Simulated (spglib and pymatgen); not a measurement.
**TlBiSe2 in R-3m**

Space group R-3m, hexagonal axes (No. 166); a = 4.2823 Å, b = 4.2823 Å, c = 22.7549 Å, α = 90.00°, β = 90.00°, γ = 120.00°

```tsv
atom	site	symmetry	x	y	z
Tl	3b	-3m	0.0000	0.0000	0.5000
Bi	3a	-3m	0.0000	0.0000	0.0000
Se	6c	3m	0.0000	0.0000	0.2612
```

In the conventional cell, repeated periodically, the Bi atom at (0.0000, 0.0000, 0.0000) of the first cell is removed; no atom relaxes.

Task: Which space group has the crystal after this change?

Result: Trigonal, point group -3m (order 12, from 12), Pearson symbol hP11. (No energy is implied.) Sites in one of the equivalent settings:

Space group P-3m1 (No. 164); a = b = 4.2823 Å, c = 22.7549 Å, α = β = 90.00°, γ = 120.00°

```json
[
 {"atom": "Tl", "site": "2d", "symmetry": "3m.", "x": "0.3333", "y": "0.6667", "z": "0.1667"},
 {"atom": "Se", "site": "2c", "symmetry": "3m.", "x": "0.0000", "y": "0.0000", "z": "0.2612"},
 {"atom": "Se", "site": "2d", "symmetry": "3m.", "x": "0.6667", "y": "0.3333", "z": "0.0721"},
 {"atom": "Bi", "site": "2d", "symmetry": "3m.", "x": "0.6667", "y": "0.3333", "z": "0.3333"},
 {"atom": "Tl", "site": "1b", "symmetry": "-3m.", "x": "0.0000", "y": "0.0000", "z": "0.5000"},
 {"atom": "Se", "site": "2d", "symmetry": "3m.", "x": "0.3333", "y": "0.6667", "z": "0.4055"}
]
```

Structure: Materials Project mp-29662, relaxed with DFT. (spglib and pymatgen; tolerance 0.01 Å.)
